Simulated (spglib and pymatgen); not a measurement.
Simulated powder pattern, Cu Kα1, λ = 1.54056 Å (kinematic, ideal powder, no thermal factors, no anomalous dispersion; the 14 strongest lines at most, above 1 %, up to 2θ = 90°):

```
2θ (°)  I/Imax (%)
------  ----------
17.39          100
18.62           68
25.64           26
28.52           38
29.42           30
30.39           55
31.44           29
34.35           47
35.30           20
37.68           26
37.76           24
41.02           21
45.51           25
46.12           22
```

Question: To which candidate does the pattern belong?
(A) KVHSe2O7, P2₁/m (No. 11), a = 4.1592 Å, b = 10.6228 Å, c = 7.9591 Å, α = γ = 90.00°, β = 96.84°
(B) K2VH2OF5, C2/c (No. 15), a = 9.8704 Å, b = 8.1175 Å, c = 8.0144 Å, α = γ = 90.00°, β = 96.28°
(C) K2H3CO4F, P2₁/m (No. 11), a = 5.4247 Å, b = 7.3876 Å, c = 7.5631 Å, α = γ = 90.00°, β = 104.50°
(D) MnVH4O2F5, Imma (No. 74), a = 7.7818 Å, b = 11.1247 Å, c = 6.6369 Å, α = β = γ = 90.00°

Answer: B, K2VH2OF5, C2/c (No. 15), a = 9.8704 Å, b = 8.1175 Å, c = 8.0144 Å, α = γ = 90.00°, β = 96.28°

Other candidates: KVHSe2O7, DFT-relaxed, Materials Project mp-644015; MnVH4O2F5, DFT-relaxed, Materials Project mp-505254; K2H3CO4F, DFT-relaxed, Materials Project mp-1191702.

Coordinates from mp-23839 of the Materials Project (computed, not measured). By spglib and pymatgen, symprec 0.01 Å.
